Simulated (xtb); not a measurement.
Br₄Ge, charge +1, doublet, from a rough starting geometry (a state made from the parent by changing its charge; the spin is typed, not shown lowest); GFN2-xTB run with xtb.

The xtb input:
```
$ xtb mol.xyz --gfn 2 --chrg 1 --uhf 1 --opt vtight --json

# file mol.xyz
5

Br     2.05483925    -0.90882750     0.84231678
Ge     0.06540653    -0.05125510     0.02476700
Br    -1.13689735    -1.64600250    -1.23436244
Br    -1.35218790     0.70568278     1.76954385
Br     0.39587322     1.88059012    -1.43356873
```

Question: What does xtb print? Leave out banner, timings and long lists.

Answer: 
```
   ID    Z sym.   atoms
    1   35 Br     1, 3-5
    2   32 Ge     2

           -------------------------------------------------
          |                Calculation Setup                |
           -------------------------------------------------

           -------------------------------------------------
          |                 G F N 2 - x T B                 |
           -------------------------------------------------

          ...................................................
          :                      SETUP                      :
          :.................................................:
          :  # basis functions                  50          :
          :  # atomic orbitals                  45          :
          :  # shells                           15          :
          :  # electrons                        31          :
          :  max. iterations                   250          :
          :  Hamiltonian                  GFN2-xTB          :
          :  restarted?                      false          :
          :  GBSA solvation                  false          :
          :  PC potential                    false          :
          :  electronic temp.          300.0000000     K    :
          :  accuracy                    1.0000000          :
          :  -> integral cutoff          0.2500000E+02      :
          :  -> integral neglect         0.1000000E-07      :
          :  -> SCF convergence          0.1000000E-05 Eh   :
          :  -> wf. convergence          0.1000000E-03 e    :
          :  Broyden damping             0.4000000          :
          :  net charge                          1          :
          :  unpaired electrons                  1          :
          ...................................................

 iter      E             dE          RMSdq      gap      omega  full diag
   1    -17.3481529 -0.173482E+02  0.123E+01    3.07       0.0  T
   2    -15.8018057  0.154635E+01  0.130E+01    4.91       1.0  T
   3    -17.4530334 -0.165123E+01  0.902E+00    2.69       1.0  T
   4    -17.7188494 -0.265816E+00  0.734E+00    2.76       1.0  T
   5    -17.8486345 -0.129785E+00  0.517E+00    2.95       1.0  T
   6    -17.8512652 -0.263067E-02  0.407E+00    3.00       1.0  T
   7    -17.8615792 -0.103141E-01  0.378E+00    3.01       1.0  T
   8    -17.8879011 -0.263218E-01  0.353E+00    3.03       1.0  T
   9    -17.8836040  0.429705E-02  0.297E+00    3.04       1.0  T
  10    -17.8941494 -0.105454E-01  0.216E+00    3.04       1.0  T
  11    -17.8908317  0.331775E-02  0.202E+00    3.02       1.0  T
  12    -17.8887078  0.212388E-02  0.223E+00    3.01       1.0  T
  13    -17.8998173 -0.111095E-01  0.136E+00    3.02       1.0  T
  14    -17.9010115 -0.119416E-02  0.119E+00    3.02       1.0  T
  15    -17.9019391 -0.927633E-03  0.988E-01    3.03       1.0  T
  16    -17.9028095 -0.870367E-03  0.665E-01    3.03       1.0  T
  17    -17.9027670  0.424581E-04  0.538E-01    3.04       1.0  T
  18    -17.9032305 -0.463466E-03  0.395E-01    3.04       1.0  T
  19    -17.9030491  0.181361E-03  0.466E-01    3.04       1.0  T
  20    -17.9036417 -0.592606E-03  0.168E-01    3.04       1.0  T
  21    -17.9036763 -0.345654E-04  0.133E-01    3.04       1.0  T
  22    -17.9037134 -0.370852E-04  0.716E-02    3.04       1.0  T
  23    -17.9037122  0.111297E-05  0.592E-02    3.04       1.0  T
  24    -17.9037111  0.115929E-05  0.555E-02    3.04       1.0  T
  25    -17.9037134 -0.229079E-05  0.418E-02    3.04       1.1  T
  26    -17.9037176 -0.422730E-05  0.274E-02    3.04       1.6  T
  27    -17.9037188 -0.117111E-05  0.140E-02    3.04       3.2  T
  28    -17.9037191 -0.316400E-06  0.486E-03    3.04       9.2  T
  29    -17.9037191 -0.503506E-07  0.155E-03    3.04      28.9  T
  30    -17.9037191  0.959680E-08  0.217E-03    3.04      20.6  T
  31    -17.9037191 -0.109796E-07  0.105E-03    3.04      42.4  T
  32    -17.9037191 -0.289775E-08  0.413E-04    3.04     108.3  T
[...]
         :: total energy             -17.895260576888 Eh    ::
 * total energy  :   -17.8952606 Eh     change        0.3961453E-09 Eh
 * total energy  :   -17.8963718 Eh     change       -0.1111273E-02 Eh
 * total energy  :   -17.8964116 Eh     change       -0.3977857E-04 Eh
 * total energy  :   -17.8964123 Eh     change       -0.6545520E-06 Eh
 * total energy  :   -17.8964146 Eh     change       -0.2314468E-05 Eh
 * total energy  :   -17.8964146 Eh     change       -0.2073066E-07 Eh
   *** GEOMETRY OPTIMIZATION CONVERGED AFTER 6 ITERATIONS ***
         :: total energy             -17.896414618065 Eh    ::
[...]
        11        1.9993           -0.6613656             -17.9967
        12        1.9993           -0.6613618             -17.9966
        13        1.9993           -0.6613590             -17.9965
        14        1.6674           -0.6550875             -17.8258
        15        1.6674           -0.6550871             -17.8258
        16        1.6672           -0.6550866             -17.8258 (HOMO)
        17                         -0.5497209             -14.9587 (LUMO)
        18                         -0.3889167             -10.5830
        19                         -0.3888732             -10.5818
        20                         -0.3888387             -10.5808
        21                         -0.2153592              -5.8602
        22                         -0.2153589              -5.8602
        23                         -0.2095627              -5.7025
        24                         -0.2095614              -5.7025
        25                         -0.2095595              -5.7024
        26                         -0.2007649              -5.4631
        27                         -0.2007640              -5.4631
       ...                                ...                  ...
        45                          1.2879592              35.0472
      -------------------------------------------------------------
                  HL-Gap            0.1053657 Eh            2.8671 eV
             Fermi-level           -0.6284147 Eh          -17.1000 eV

     #   Z          covCN         q      C6AA      α(0)
     1  35 Br       0.835     0.151   180.672    21.672
     2  32 Ge       3.327     0.398   176.865    24.547
     3  35 Br       0.835     0.151   180.672    21.672
     4  35 Br       0.835     0.151   180.672    21.672
     5  35 Br       0.835     0.151   180.672    21.672

 Mol. C6AA /au·bohr⁶  :       4485.580345
 Mol. C8AA /au·bohr⁸  :     307277.006952
 Mol. α(0) /au        :        111.233386

Wiberg/Mayer (AO) data.
largest (>0.10) Wiberg bond orders for each atom

 ---------------------------------------------------------------------------
     #   Z sym  total        # sym  WBO       # sym  WBO       # sym  WBO
 ---------------------------------------------------------------------------
     1  35 Br   1.391 --     2 Ge   0.957     5 Br   0.145     4 Br   0.145
                             3 Br   0.145
     2  32 Ge   3.827 --     4 Br   0.957     5 Br   0.957     3 Br   0.957
                             1 Br   0.957
     3  35 Br   1.391 --     2 Ge   0.957     5 Br   0.145     4 Br   0.145
                             1 Br   0.145
     4  35 Br   1.391 --     2 Ge   0.957     5 Br   0.145     3 Br   0.145
                             1 Br   0.145
     5  35 Br   1.391 --     2 Ge   0.957     4 Br   0.145     3 Br   0.145
                             1 Br   0.145
 ---------------------------------------------------------------------------

Topologies differ in total number of bonds
Writing topology from bond orders to xtbtopo.mol

molecular dipole:
                 x           y           z       tot (Debye)
 q only:        0.010      -0.007      -0.012
   full:        0.010      -0.007      -0.012       0.044
molecular quadrupole (traceless):
                xx          xy          yy          xz          yz          zz
 q only:       -0.001       0.000       0.001      -0.001      -0.001       0.000
  q+dip:       -0.000       0.000       0.000      -0.000      -0.001      -0.000
   full:        0.000       0.000       0.000       0.000      -0.000      -0.000

optimized geometry written to: xtbopt.xyz

           -------------------------------------------------
          | TOTAL ENERGY              -17.896414618065 Eh   |
          | GRADIENT NORM               0.000037304198 Eh/α |
          | HOMO-LUMO GAP               2.867146090569 eV   |
           -------------------------------------------------

normal termination of xtb
```
